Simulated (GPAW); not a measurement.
GPAW run on BaTe (Fm-3m, 2 atoms in the cell): self-consistent single point.

Computed with PBEsol, GPAW PAW datasets PBEsol (made by gpaw-setup) (plane waves; GPAW).

```yaml
crystal:
  lattice:
    - [0.00000, 3.50000, 3.50000]
    - [3.50000, 0.00000, 3.50000]
    - [3.50000, 3.50000, 0.00000]
  atoms:
    - { symbol: Ba, position: [0.00000, 0.00000, 0.00000] }
    - { symbol: Te, position: [0.50000, 0.50000, 0.50000] }
```

Reference input (self-consistent single point, DFT PBE, plane waves, GPAW PAW datasets PBE (gpaw-data 1.0.1)): mode = pw; ecut = 600 eV; xc = PBE; kpts = 8 8 8; mesh shift (steps) = 0 0 0; occupations.name = fermi-dirac; occupations.width = 0.01 eV; nbands = -4; convergence.bands = -2; symmetry.symmorphic = false; symmetry.tolerance = 0.0005; maxiter = 100. This run's input differs from it in these lines:

```diff
@@ -13,3 +13,3 @@
 calc = GPAW(mode={'name': 'pw', 'ecut': 600},
-            xc='PBE',
+            xc='PBEsol',
             kpts={'size': (8, 8, 8), 'gamma': True},
```

Its files differ too (potentials: GPAW PAW datasets PBEsol (made by gpaw-setup)).

Output (repeated stretches shortened):

```
     iter     time        total  log10-change:
                         energy   eigst   dens
iter:   1 --:--:--    -9.329493   +1.42
iter:   2 --:--:--    -9.340202   +0.07  -1.10
iter:   3 --:--:--    -9.238855   -0.13  -1.14
iter:   4 --:--:--    -9.255126   -0.42  -1.34
iter:   5 --:--:--    -9.227211   -0.87  -1.60
iter:   6 --:--:--    -9.227805   -1.26  -2.13
iter:   7 --:--:--    -9.227967c  -1.52  -2.31
iter:   8 --:--:--    -9.227262c  -1.84  -2.57
iter:   9 --:--:--    -9.227259c  -1.36  -3.29
iter:  10 --:--:--    -9.227260c  -1.89  -3.43
iter:  11 --:--:--    -9.227272c  -2.10  -3.39
iter:  12 --:--:--    -9.227261c  -2.42  -3.35
iter:  13 --:--:--    -9.227260c  -2.41  -3.86
iter:  14 --:--:--    -9.227260c  -2.27  -4.26c
iter:  15 --:--:--    -9.227260c  -2.59  -4.08c
iter:  16 --:--:--    -9.227260c  -2.85  -4.43c
iter:  17 --:--:--    -9.227260c  -3.40  -4.71c
iter:  18 --:--:--    -9.227260c  -3.60  -4.94c
   [... 17 lines left out ...]
iter:  36 --:--:--    -9.227260c  -6.90  -8.32c
iter:  37 --:--:--    -9.227260c  -7.05  -8.36c
iter:  38 --:--:--    -9.227260c  -7.18  -8.19c
iter:  39 --:--:--    -9.227260c  -7.31  -8.41c
iter:  40 --:--:--    -9.227260c  -7.43c -8.47c
Converged after 40 iterations.

Dipole moment: (-0.000000, -0.000000, -0.000000) |e|*Ang

Energy contributions relative to reference atoms: (reference = -405902.636605)

Kinetic:        +11.998290
Potential:      -11.038960
External:        +0.000000
XC:             -10.322772
Entropy (-ST):   -0.000000
Local:           +0.136182
SIC:             +0.000000
--------------------------
Free energy:     -9.227260
Extrapolated:    -9.227260

Showing only first 2 kpts
 Kpt  Band  Eigenvalues  Occupancy
  0     6      4.51584    2.00000
  0     7      4.51584    2.00000
  0     8      7.29316    0.00000
  0     9      7.40917    0.00000

  1     6      4.38497    2.00000
  1     7      4.38497    2.00000
  1     8      7.09305    0.00000
  1     9      7.68960    0.00000

Fermi level: 5.57936

Gap: 1.457 eV
Transition (v -> c):
   [... lines left out ...]
Direct/indirect transitions are different
Direct gap: 1.840 eV
Transition at: (s=0, k=24, n=7, [0.50, 0.50, 0.00])
Energy (eV): -9.22726

Forces in eV/Ang:
  0 Ba   -0.00000    0.00000    0.00000
  1 Te   -0.00000    0.00000    0.00000

Stress tensor:
     0.003626     0.000000     0.000000
     0.000000     0.003626    -0.000000
     0.000000    -0.000000     0.003626
Stress (GPa, Voigt): [ 0.5809  0.5809  0.5809 -0.      0.      0.    ]
```

The run converged in 40 iterations. GPAW prints stress with tension positive. Against the reference run the pressure goes from 1.02 to -0.58 GPa and the gap on the mesh goes from 1.542 to 1.457 eV.

The starting cell has typed, rounded lattice constants, without a prior relaxation at this level. Spin-orbit coupling is off.

Cost on one core of a shared machine: roughly 70 s.
